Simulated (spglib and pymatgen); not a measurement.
## Nb3Sb structure problem

```yaml
crystal:
  lattice:
    - [5.30247, 0.00000, 0.00000]
    - [0.00000, 5.30247, 0.00000]
    - [0.00000, 0.00000, 5.30247]
  atoms:
    - { symbol: Nb, position: [0.25000, 0.00000, 0.50000] }
    - { symbol: Nb, position: [0.75000, 0.00000, 0.50000] }
    - { symbol: Nb, position: [0.50000, 0.75000, 0.00000] }
    - { symbol: Nb, position: [0.50000, 0.25000, 0.00000] }
    - { symbol: Nb, position: [0.00000, 0.50000, 0.75000] }
    - { symbol: Nb, position: [0.00000, 0.50000, 0.25000] }
    - { symbol: Sb, position: [0.00000, 0.00000, 0.00000] }
    - { symbol: Sb, position: [0.50000, 0.50000, 0.50000] }
```

Question: Convert this structure to an XYZ file.

Answer: 
```xyz
8
Lattice="5.3025 0.0000 0.0000 0.0000 5.3025 0.0000 0.0000 0.0000 5.3025" Properties=species:S:1:pos:R:3 pbc="T T T"
Nb     1.3256     0.0000     2.6512
Nb     3.9769     0.0000     2.6512
Nb     2.6512     3.9769     0.0000
Nb     2.6512     1.3256     0.0000
Nb     0.0000     2.6512     3.9769
Nb     0.0000     2.6512     1.3256
Sb     0.0000     0.0000     0.0000
Sb     2.6512     2.6512     2.6512
```

The structure is the DFT-relaxed one (GGA, GGA+U or r2SCAN) of Materials Project entry mp-2053. Worked out with spglib and pymatgen to 0.01 Å.
